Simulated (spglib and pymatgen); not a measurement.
## CoPS: one structure

```cif
data_Co4P4S4
_chemical_formula_sum 'Co4 P4 S4'
_space_group_name_H-M_alt 'P213'
_space_group_IT_number 198
_space_group_name_Hall 'P 2ac 2ab 3'
_cell_length_a 5.40164
_cell_length_b 5.40164
_cell_length_c 5.40164
_cell_angle_alpha 90.000
_cell_angle_beta 90.000
_cell_angle_gamma 90.000
loop_
_atom_site_label
_atom_site_type_symbol
_atom_site_symmetry_multiplicity
_atom_site_Wyckoff_symbol
_atom_site_fract_x
_atom_site_fract_y
_atom_site_fract_z
_atom_site_occupancy
Co1 Co 4 a 0.99753 0.99753 0.99753 1
P1 P 4 a 0.38571 0.38571 0.38571 1
S1 S 4 a 0.61480 0.61480 0.61480 1
```

Q: List the strongest reflections for Cu Kα radiation (λ = 1.54184 Å).

A: Simulated powder pattern, Cu Kα, λ = 1.54184 Å (kinematic, ideal powder, no thermal factors, no anomalous dispersion; the 30 strongest lines at most, above 1 %, up to 2θ = 90°):

| 2θ (°) | d (Å) | I/Imax (%) | hkl |
|---|---|---|---|
| 28.62 | 3.119 | 45 | (111) |
| 33.17 | 2.701 | 94 | (200) |
| 37.22 | 2.416 | 47 | (210)+(201) |
| 40.92 | 2.205 | 39 | (211) |
| 47.62 | 1.910 | 52 | (220) |
| 56.50 | 1.629 | 100 | (311) |
| 59.26 | 1.559 | 17 | (222) |
| 61.94 | 1.498 | 15 | (302)+(320) |
| 64.55 | 1.444 | 20 | (321)+(312) |
| 76.94 | 1.239 | 12 | (331) |
| 79.32 | 1.208 | 14 | (420)+(402) |
| 81.69 | 1.179 | 8.2 | (421)+(412) |
| 84.04 | 1.152 | 4.0 | (332) |
| 88.72 | 1.103 | 14 | (422) |

The structure is the DFT-relaxed one (GGA, GGA+U or r2SCAN) of Materials Project entry mp-1226003. (spglib and pymatgen; tolerance 0.01 Å.)
